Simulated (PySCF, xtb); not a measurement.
C2H11FSi3, SMILES [SiH2]([C@H]([SiH3])F)C[SiH3]. Other conformers were not sampled.

Harmonic wavenumbers (cm⁻¹) from GFN2-xTB (xtb) at its own minimum, in rising order: 36, 39, 79, 108, 113, 150, 205, 249, 280, 437, 490, 493, 517, 536, 550, 660, 695, 700, 712, 765, 771, 780, 782, 791, 792, 803, 824, 832, 974, 1014, 1074, 1133, 1260, 1453, 2227, 2237, 2247, 2258, 2265, 2268, 2281, 2283, 2895, 2972, 2981.

Question: What does B3LYP-D3(BJ)/def2-SVP in PySCF give at its own minimum? (Estimate from the structure and the level; the computed values follow.)

Answer: 36, 49, 82, 124, 141, 157, 224, 238, 281, 453, 502, 536, 562, 602, 630, 712, 761, 779, 821, 836, 848, 926, 937, 948, 951, 955, 958, 959, 1015, 1031, 1080, 1086, 1282, 1383, 2217, 2218, 2221, 2222, 2228, 2230, 2237, 2241, 3017, 3034, 3092. Paired by order, the mean absolute difference is 57 cm⁻¹ and the zero-point energies are 68.6 and 71.3 kcal/mol.
